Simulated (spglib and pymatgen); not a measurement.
Space group Pnma (No. 62); a = 6.6091 Å, b = 4.4927 Å, c = 8.2470 Å, α = 90.00°, β = 90.00°, γ = 90.00°

```csv
atom,site,symmetry,x,y,z
Sc,4c,.m.,0.4873,0.2500,0.1730
Sc,4c,.m.,0.1484,0.7500,0.0764
Pt,4c,.m.,0.2413,0.7500,0.4017
```

Q: List all atoms of the conventional cell.

A: 12 atoms, in fractional coordinates:

```tsv
atom	x	y	z
Sc	0.0127	0.7500	0.6730
Sc	0.4873	0.2500	0.1730
Sc	0.5127	0.7500	0.8270
Sc	0.9873	0.2500	0.3270
Sc	0.1484	0.7500	0.0764
Sc	0.3516	0.2500	0.5764
Sc	0.6484	0.7500	0.4236
Sc	0.8516	0.2500	0.9236
Pt	0.2413	0.7500	0.4017
Pt	0.2587	0.2500	0.9017
Pt	0.7413	0.7500	0.0983
Pt	0.7587	0.2500	0.5983
```

Structure: Materials Project mp-11550, relaxed with DFT. (spglib and pymatgen; tolerance 0.01 Å.)
